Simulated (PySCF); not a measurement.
C$_{2}$H$_{6}$As (SMILES C[As]C), doublet, at a GFN2-xTB geometry. Base run: PySCF with WB97X/6-31G**.

The PySCF input:
```python
from pyscf import gto, scf, dft

mol = gto.M(
    atom='''
C     1.43165747   -0.26662666    0.83562543
As    0.01549836    0.11970649   -0.48591476
C    -1.48306720   -0.13045273    0.77620648
H     1.31454001   -1.27079246    1.24207516
H     2.41716250   -0.19510628    0.38106464
H     1.38575203    0.43815420    1.66535037
H    -1.47667013   -1.14038904    1.18517416
H    -2.43831371    0.03173823    0.28208196
H    -1.40545812    0.56855762    1.60844936
''',
    basis='6-31g**',
    spin=1,
    verbose=4,
)

mf = dft.UKS(mol)
mf.xc = 'wb97x'
mf.kernel()
mf.analyze()
```

Variants of this job, named by their change:

| change | ΔE vs base (µEh) | grid points | electrons on the grid | outcome |
|---|---|---|---|---|
| base | 0.0 | 107512 | 50.99999 | converged |
| grids.becke_scheme = stratmann | -0.8 | 107512 | 50.99999 | converged |
| grids.atom_grid = (30, 110) | -4962 | 22176 | 51.00186 | converged |
| grids.radi_method = gauss_chebyshev | 47.5 | 105760 | 50.99999 | converged |
| grids.atom_grid = (50, 194) | 447 | 59184 | 50.99990 | converged |
| grids.radi_method = delley | 1.2 | 115992 | 50.99999 | converged |
| grids.radi_method = mura_knowles | 0.4 | 102936 | 50.99999 | converged |
| grids.level = 1 | -47.5 | 32528 | 50.99998 | converged |
| grids.prune = off | -2.0 | 174960 | 50.99999 | converged |
| grids.atom_grid = (99, 590) | 2.7 | 290336 | 51.00000 | converged |
| grids.prune = dft.gen_grid.sg1_prune | - | - | - | input refused |

Open shells are given as the SCF converged; they aren't shown to be the lowest states, and a large step between rows can be another state.

- grids.prune = dft.gen_grid.sg1_prune: ended with `IndexError: index 33 is out of bounds for axis 0 with size 19`
